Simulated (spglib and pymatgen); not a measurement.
Space group C2/c (No. 15); a = 8.8947 Å, b = 5.7299 Å, c = 5.2620 Å, α = γ = 90.00°, β = 118.39°

| atom | site | symmetry | x | y | z |
|---|---|---|---|---|---|
| Li | 8f | 1 | 0.1613 | 0.5789 | 0.0768 |
| Cr | 4e | 2 | 0.0000 | 0.0864 | 0.7500 |
| O | 8f | 1 | 0.1502 | 0.0680 | 0.5679 |
| O | 4e | 2 | 0.0000 | 0.6101 | 0.2500 |

**Question.** List all atoms of the conventional cell.

**Answer.** 24 atoms, in fractional coordinates:

```
atom       x       y       z
----  ------  ------  ------
Li    0.1613  0.4211  0.5768
Li    0.1613  0.5789  0.0768
Li    0.3387  0.0789  0.4232
Li    0.3387  0.9211  0.9232
Li    0.6613  0.0789  0.0768
Li    0.6613  0.9211  0.5768
Li    0.8387  0.4211  0.9232
Li    0.8387  0.5789  0.4232
Cr    0.0000  0.0864  0.7500
Cr    0.0000  0.9136  0.2500
Cr    0.5000  0.4136  0.2500
Cr    0.5000  0.5864  0.7500
O     0.1502  0.0680  0.5679
O     0.1502  0.9320  0.0679
O     0.3498  0.4320  0.4321
O     0.3498  0.5680  0.9321
O     0.6502  0.4320  0.0679
O     0.6502  0.5680  0.5679
O     0.8498  0.0680  0.9321
O     0.8498  0.9320  0.4321
O     0.0000  0.3899  0.7500
O     0.0000  0.6101  0.2500
O     0.5000  0.1101  0.2500
O     0.5000  0.8899  0.7500
```

Structure: Materials Project mp-755795, relaxed with DFT. (spglib and pymatgen; tolerance 0.01 Å.)
